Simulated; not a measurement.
Step by step: energy of one form of PbO2 over another

This concerns the energy of one form of PbO2 over another. The value is E(A) − E(B), in meV per atom.

A: PbO2 (Pbcn), 12 atoms in the cell; this is a cell whose start was taken from, or built on, an entry of a structure database, and that this text hasn't matched to a measured one; metallic (partly filled levels) with PBE.
```xyz
12
Lattice="-5.1014 0.0000 0.0000 0.0000 0.0000 -5.5730 0.0000 -6.0671 0.0000" Properties=species:S:1:pos:R:3 pbc="T T T"
Pb     0.0000    -4.9970    -4.1798
Pb    -2.5507    -4.1037    -1.3933
Pb     0.0000    -1.0701    -1.3933
Pb    -2.5507    -1.9635    -4.1798
O     -3.7424    -3.6166    -3.1871
O     -3.9097    -5.4841    -0.4006
O     -1.1917    -5.4841    -2.3859
O     -1.3590    -3.6166    -5.1725
O     -1.3590    -2.4505    -2.3859
O     -1.1917    -0.5831    -5.1725
O     -3.9097    -0.5831    -3.1871
O     -3.7424    -2.4505    -0.4006
```

B: PbO2 (rutile, P4₂/mnm), 6 atoms in the cell; metallic (partly filled levels) with PBE. Conventional cell: a = b = 5.081 Å, c = 3.444 Å, α = β = γ = 90.00°.

The program with PAW potentials; structures come from PBE relaxations, nuclei static, no net charge. The program runs with its default PAW set. Other levels take these structures. The lattices are those relaxed with PBE, so at other levels the solids can be strained, which adds to the spread. A dispersion term (D3(BJ), or D4 for r2SCAN) was computed beside these levels and is taken off wherever the name lacks it. The PAW files were made for PBE and serve at the other functionals too. Space groups of crystals are read within 0.01 Å. Spin-orbit coupling is left out.

Total energies of the cells in eV, at zero smearing width. They compare only within one column; the weights balance every element.

```json
[
 {"cell": "A: PbO2 (Pbcn)", "atoms": "12", "weight": "+1", "r2SCAN": "-52222.66252", "LDA": "-50841.16114"},
 {"cell": "B: PbO2 (rutile)", "atoms": "6", "weight": "−2", "r2SCAN": "-26111.34215", "LDA": "-25420.56429"}
]
```

r2SCAN: (-52222.66252) − 2 × (-26111.34215) = 0.022 eV; dividing by 12 atoms gives 2 meV/atom.

LDA: (-50841.16114) − 2 × (-25420.56429) = -0.033 eV; dividing by 12 atoms gives -3 meV/atom.
